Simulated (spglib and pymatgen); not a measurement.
Space group P2₁/m (No. 11); a = 5.4195 Å, b = 12.1985 Å, c = 6.8695 Å, α = γ = 90.00°, β = 106.52°

```
atom  site  symmetry       x       y       z
----  ----  --------  ------  ------  ------
Ba      2e         m  0.2407  0.2500  0.9813
Y       4f         1  0.8425  0.0991  0.3162
Si      4f         1  0.3046  0.5612  0.2134
Si      2e         m  0.4183  0.2500  0.5124
O       4f         1  0.1040  0.5503  0.3519
O       4f         1  0.4528  0.1428  0.6621
O       4f         1  0.1636  0.6222  0.0029
O       4f         1  0.4335  0.0549  0.1905
O       2e         m  0.6292  0.2500  0.3872
O       2e         m  0.1250  0.2500  0.3668
```

Task: Which reflections appear in the electron diffraction pattern down [111]?

Result: one of each Friedel pair, out to 0.63 1/Å (kinematic intensities, thin crystal, no double diffraction; above 0.5 % of the strongest):

```tsv
hkl	g (1/Å)	d (Å)	I (%)
0 1 -1	0.173	5.795	7.0
1 0 -1	0.209	4.796	2.9
1 1 -2	0.321	3.120	92
1 -2 1	0.322	3.107	37
0 2 -2	0.345	2.898	100
2 -1 -1	0.380	2.629	4.3
2 0 -2	0.417	2.398	11
2 -2 0	0.418	2.390	2.2
1 2 -3	0.471	2.124	5.8
1 -3 2	0.472	2.118	4.0
2 1 -3	0.513	1.951	5.2
2 -3 1	0.515	1.943	0.7
3 -1 -2	0.577	1.734	8.8
3 -2 -1	0.577	1.732	2.9
3 0 -3	0.626	1.599	25
3 -3 0	0.628	1.593	4.2
```

Coordinates from mp-560478 of the Materials Project (computed, not measured). Analysis: spglib and pymatgen, 0.01 Å.
